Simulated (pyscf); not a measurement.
Four-centre exchange: propane (H₃C–CH₂–CH₃) + Cl–In(Cl)–Cl -> H₃C–CH(CH₃)–In(Cl)–Cl + hydrogen chloride (HCl)

Gas phase, singlet surface, charge 0. Bonds broken: C2–H7, In12–Cl13. Bonds formed: C2–In12, H7–Cl13. Single points on ωB97X-D3(BJ)/def2-SVP structures (PySCF, gas phase).

Transition state (Å):

```xyz
15

C     -1.8765    -0.2396    -0.5734
C     -0.8019     0.7219    -0.0503
C     -0.8841     1.0424     1.4474
H     -2.8862     0.1509    -0.3631
H     -1.7987    -1.2318    -0.0994
H     -1.7845    -0.3846    -1.6612
H      0.1863    -0.4431     0.1982
H     -0.9425     1.6811    -0.5904
H     -0.1146     1.7739     1.7400
H     -0.7350     0.1407     2.0638
H     -1.8715     1.4611     1.7042
In     1.2503     0.7349    -1.0570
Cl     1.2541    -1.4903     0.3371
Cl     1.2401     0.2218    -3.3192
Cl     2.7709     2.2213    -0.1301
```

One imaginary mode, 1222i cm⁻¹; descent along it reached the two sides named, in the forms told below.

```csv
bond,change,reactant side (Å),saddle,product side
C2–H7,breaks,1.114,1.548,4.3
In12–Cl13,breaks,2.319,2.6,2.8
C2–In12,forms,2.9,2.286,2.162
H7–Cl13,forms,2.9,1.502,1.302
```

Electronic energies relative to the separated reactants (kJ/mol):

```json
[
 {"level": "ωB97X-D3(BJ)/def2-TZVP", "barrier": "170.7", "reaction energy": "+125.2", "reverse barrier": "45.5"},
 {"level": "PBE/def2-TZVP", "barrier": "165.4", "reaction energy": "+117.5", "reverse barrier": "47.9"},
 {"level": "r²SCAN/def2-TZVP", "barrier": "162.4", "reaction energy": "+122.7", "reverse barrier": "39.7"},
 {"level": "B3LYP-D3(BJ)/def2-TZVP", "barrier": "173.7", "reaction energy": "+118.5", "reverse barrier": "55.2"},
 {"level": "PBE0-D3(BJ)/def2-TZVP", "barrier": "161.1", "reaction energy": "+118.5", "reverse barrier": "42.6"},
 {"level": "M06-2X/def2-TZVP", "barrier": "176.0", "reaction energy": "+131.3", "reverse barrier": "44.7"},
 {"level": "ωB97M-D3(BJ)/def2-TZVP", "barrier": "181.0", "reaction energy": "+123.0", "reverse barrier": "58.0"},
 {"level": "HF/def2-TZVP", "barrier": "281.5", "reaction energy": "+159.7", "reverse barrier": "121.8"}
]
```

With ωB97M-D3(BJ)/def2-TZVP energies and thermal terms (ideal gas, 1 atm, RRHO with modes under 100 cm⁻¹ raised to 100, one conformer, R ln 2 for chiral ones without a mode under 150 cm⁻¹), in kJ/mol:

| T (K) | ΔH‡ | ΔG‡ | ΔH | ΔG |
|---|---|---|---|---|
| 298 | 168.3 | 215.3 | +115.0 | +118.3 |
| 600 | 172.5 | 261.3 | +119.0 | +120.0 |
| 900 | 177.1 | 304.7 | +122.0 | +119.8 |
| 1200 | 181.4 | 346.5 | +124.2 | +118.7 |

On the reactant side the descent ends in a complex, 33.3 kJ/mol under the separated species and 204.0 kJ/mol under the saddle at ωB97X-D3(BJ)/def2-TZVP. On the product side the descent ends in an adduct with a Cl–In contact (not fully relaxed), 38.9 kJ/mol under the separated species and 84.3 kJ/mol under the saddle at ωB97X-D3(BJ)/def2-TZVP. What is counted as broken (Cl–In) persists as a longer contact in the product adduct; parting that adduct is a step of its own. At the saddle there is also a short H–In contact that neither side keeps. This is the saddle that the search found; another between the same sides may lie lower. Elements past Kr carry the def2 core potentials, without spin-orbit coupling.
